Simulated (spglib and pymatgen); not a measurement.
Space group Fm-3m (No. 225); a = 10.436 Å, b = 10.436 Å, c = 10.436 Å, α = 90.00°, β = 90.00°, γ = 90.00°

| atom | site | symmetry | x | y | z |
|---|---|---|---|---|---|
| Sr | 24e | 4m.m | 0.0000 | 0.0000 | 0.2480 |
| Sn | 8c | -43m | 0.2500 | 0.2500 | 0.2500 |
| N | 4a | m-3m | 0.0000 | 0.0000 | 0.0000 |
| O | 4b | m-3m | 0.5000 | 0.5000 | 0.5000 |

**Question.** List the strongest reflections for neutron radiation (λ = 1.5401 Å).

**Answer.** Simulated powder pattern, neutron, λ = 1.5401 Å (kinematic, ideal powder, no thermal factors, coherent scattering alone; the 30 strongest lines at most, above 1 %, up to 2θ = 90°):

| 2θ (°) | d (Å) | I/Imax (%) | hkl |
|---|---|---|---|
| 14.69 | 6.025 | 2.3 | (111) |
| 16.97 | 5.218 | 21 | (200) |
| 24.09 | 3.690 | 14 | (220) |
| 28.33 | 3.147 | 1.3 | (311) |
| 29.62 | 3.013 | 53 | (222) |
| 34.33 | 2.609 | 95 | (400) |
| 38.54 | 2.334 | 18 | (420) |
| 42.38 | 2.130 | 9.8 | (422) |
| 45.09 | 2.008 | 1.2 | (511)+(333) |
| 49.34 | 1.845 | 100 | (440) |
| 51.77 | 1.764 | 1.3 | (531) |
| 52.56 | 1.739 | 13 | (442)+(600) |
| 55.64 | 1.650 | 6.3 | (620) |
| 58.61 | 1.573 | 48 | (622) |
| 61.49 | 1.506 | 47 | (444) |
| 63.60 | 1.461 | 1.0 | (551)+(711) |
| 64.29 | 1.447 | 7.7 | (640) |
| 67.03 | 1.395 | 9.5 | (642) |
| 72.36 | 1.304 | 28 | (800) |
| 74.96 | 1.266 | 12 | (644)+(820) |
| 77.53 | 1.230 | 5.9 | (822)+(660) |
| 80.07 | 1.197 | 32 | (662) |
| 82.60 | 1.167 | 97 | (840) |
| 85.11 | 1.139 | 11 | (842) |
| 87.61 | 1.112 | 3.5 | (664) |

Coordinates from mp-989540 of the Materials Project (computed, not measured). Worked out with spglib and pymatgen to 0.01 Å.
